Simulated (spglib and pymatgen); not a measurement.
Film: Cs2NaSmF6, Fm-3m (No. 225), a = b = c = 9.2914 Å, α = β = γ = 90.00°.

Substrate: ZnO, P6₃mc (No. 186), a = b = 3.2373 Å, c = 5.2221 Å, α = β = 90.00°, γ = 120.00°; face (001).

Q: Find a small coincidence cell for low-index faces of Cs2NaSmF6 on ZnO (001), and its misfit.

A: Several could match; the one computed here: lattice matching after Zur and McGill, cells up to 250 Å², about 3 % in length and 1 % in angle, strain as put on the film; geometry alone, chemistry at the interface ignored.

```
film face  film meshes  substrate meshes  area (Å²)  side 1 (Å)  side 2 (Å)  angle (°)  strain 1 (%)  strain 2 (%)
---------  -----------  ----------------  ---------  ----------  ----------  ---------  ------------  ------------
(001)                5                24      217.8        6.47       33.64       90.0          -1.5          +2.4
(110)                3                20      181.5        6.47       28.04       90.0          -1.5          +0.6
(111)                1                 4       36.3        6.47        6.47       60.0          -1.5          -1.5
(211)             none                 –          –           –           –          –             –             –
```

ZnO: The structure is the DFT-relaxed one (GGA, GGA+U or r2SCAN) of Materials Project entry mp-2133.

The structure is the DFT-relaxed one (GGA, GGA+U or r2SCAN) of Materials Project entry mp-1205868. By spglib and pymatgen, symprec 0.01 Å.
